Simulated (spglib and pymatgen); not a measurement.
Space group C2/m (No. 12); a = 5.095 Å, b = 3.070 Å, c = 4.903 Å, α = γ = 90.00°, β = 121.02°

```
atom  site  symmetry       x       y       z
----  ----  --------  ------  ------  ------
Li      2a       2/m  0.0000  0.0000  0.0000
H       2c       2/m  0.5000  0.5000  0.5000
F       4i         m  0.2098  0.0000  0.7507
```

Generate every atomic position in the conventional cell.

8 atoms, in fractional coordinates:

```
atom       x       y       z
----  ------  ------  ------
Li    0.0000  0.0000  0.0000
Li    0.5000  0.5000  0.0000
H     0.0000  0.0000  0.5000
H     0.5000  0.5000  0.5000
F     0.2098  0.0000  0.7507
F     0.2902  0.5000  0.2493
F     0.7098  0.5000  0.7507
F     0.7902  0.0000  0.2493
```

Structure: Materials Project mp-1180580, relaxed with DFT. (spglib and pymatgen; tolerance 0.01 Å.)
